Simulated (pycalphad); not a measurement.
CALPHAD calculation (pycalphad, COST 507 light-alloy database (1999)), 1 atm. The database dates from 1999; later assessments differ in places, in temperatures and in the compounds included. Phase fractions are per mole of atoms.

Task: Give the equilibrium state of W-29.2Al (at.%) at 2327 °C.

Result: 
```
T = 2600.00 K, P = 101325 Pa, N = 1 mol of atoms
G = -179832 J/mol, H = 72392 J/mol, S = 97.01 J/(mol K)  (SER reference)
chemical potentials (J/mol): W -174248, Al -193371
phase             fraction       x(W)      x(Al)
BCC_A2              0.6134     0.9426     0.0574
LIQUID              0.3866     0.3357     0.6643
```

Task: Give the equilibrium state of W-29.2Al (at.%) at 1427 °C.

Result: 
```
T = 1700.00 K, P = 101325 Pa, N = 1 mol of atoms
G = -98922 J/mol, H = 40304 J/mol, S = 81.90 J/(mol K)  (SER reference)
chemical potentials (J/mol): W -96995, Al -103594
phase             fraction       x(W)      x(Al)
BCC_A2              0.6969     0.8710     0.1290
AL2W                0.3031     0.3333     0.6667
```

Database names, with the compositions (at.%) that they take in these runs: AL2W: Al 67 W 33. BCC_A2 is bcc.
